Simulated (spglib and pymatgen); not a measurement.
Zr2InAu2: one structure

```cif
data_Au8In4Zr8
_chemical_formula_sum 'Zr8 In4 Au8'
_space_group_name_H-M_alt 'P42/mnm'
_space_group_IT_number 136
_space_group_name_Hall '-P 4n 2n'
_cell_length_a 7.57703
_cell_length_b 7.57703
_cell_length_c 7.09117
_cell_angle_alpha 90.000
_cell_angle_beta 90.000
_cell_angle_gamma 90.000
loop_
_atom_site_label
_atom_site_type_symbol
_atom_site_symmetry_multiplicity
_atom_site_Wyckoff_symbol
_atom_site_fract_x
_atom_site_fract_y
_atom_site_fract_z
_atom_site_occupancy
Zr1 Zr 4 f 0.14753 0.14753 0.00000 1
Zr2 Zr 4 g 0.19601 0.19601 0.50000 1
In1 In 4 d 0.00000 0.50000 0.25000 1
Au1 Au 8 j 0.37067 0.37067 0.20497 1
```

Task: Compute the powder pattern for Ag Kα radiation (λ = 0.560885 Å).

Result: Simulated powder pattern, Ag Kα, λ = 0.560885 Å (kinematic, ideal powder, no thermal factors, no anomalous dispersion; the 30 strongest lines at most, above 1 %, up to 2θ = 30°):

| 2θ (°) | I/Imax (%) | hkl |
|---|---|---|
| 6.00 | 14 | (110) |
| 9.07 | 16 | (002) |
| 9.49 | 21 | (210) |
| 12.02 | 7.6 | (220) |
| 12.44 | 16 | (202) |
| 12.85 | 9.9 | (221) |
| 13.15 | 100 | (212) |
| 13.44 | 56 | (310) |
| 14.19 | 9.3 | (311) |
| 14.28 | 16 | (103) |
| 14.90 | 8.6 | (113) |
| 15.34 | 16 | (320) |
| 16.24 | 19 | (312) |
| 17.03 | 11 | (400) |
| 17.85 | 16 | (322) |
| 18.07 | 5.5 | (330) |
| 18.21 | 18 | (223)+(004) |
| 18.70 | 8.0 | (303) |
| 19.79 | 5.5 | (412) |
| 21.76 | 6.0 | (510) |
| 22.29 | 11 | (413) |
| 22.70 | 14 | (314)+(333) |
| 23.62 | 11 | (512) |
| 24.17 | 11 | (440) |
| 24.77 | 17 | (522) |
| 25.40 | 18 | (433)+(503) |
| 25.86 | 11 | (225) |
| 25.87 | 7.9 | (442) |
| 26.02 | 5.4 | (610) |
| 26.57 | 6.7 | (315) |

Structure: Materials Project mp-1207424, relaxed with DFT. Analysis: spglib and pymatgen, 0.01 Å.
